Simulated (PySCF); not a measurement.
Gas-phase reaction: 2 SnO₂ → Sn₂O₂ + O₂

Energies from PySCF (xtb for GFN2), thermal terms from the rigid-rotor harmonic-oscillator model, ideal gas at 1 bar. † marks an energy on the PBE0/def2-TZVP geometry and frequencies; other levels use their own. CCSD(T) freezes the core. Open shells (unrestricted): O₂ (multiplicity 3); the rest are closed-shell singlets. GFN2 has no spin-polarisation term. Sn: scalar-relativistic def2 core potential, no spin-orbit coupling. SnO₂, Sn₂O₂: computed as isolated molecules; such fragments, hydroxides, amides, oligomers or adducts are transient or little studied in the gas. CCSD(T) isn't extrapolated to the basis-set limit; its ΔH°(298 K) is -412.4 kJ in def2-SVP and -317.0 kJ in def2-TZVPP. The harmonic model lacks anharmonicity and excited electronic states, which grow with temperature; levels with a mode under 35 cm⁻¹ are left out. Warning, large T1 diagnostic: SnO₂ (CCSD(T)/def2-SVP†).

ΔH° and ΔS° at 298 K: BLYP/def2-TZVP† -275 kJ, 7 J/K; CCSD(T)/def2-SVP† -412 kJ, 7 J/K; GFN2-xTB -16 kJ, 0 J/K.

With the heat capacities included, give log10 K (1 bar) at 500, 800, 1200, 1400, 1600 K from BLYP/def2-TZVP†, CCSD(T)/def2-SVP†, GFN2-xTB.


```csv
T (K),BLYP/def2-TZVP†,CCSD(T)/def2-SVP†,GFN2-xTB
500,29.1,43.4,1.7
800,18.2,27.2,1.0
1200,12.2,18.2,0.6
1400,10.5,15.6,0.5
1600,9.1,13.6,0.4
```
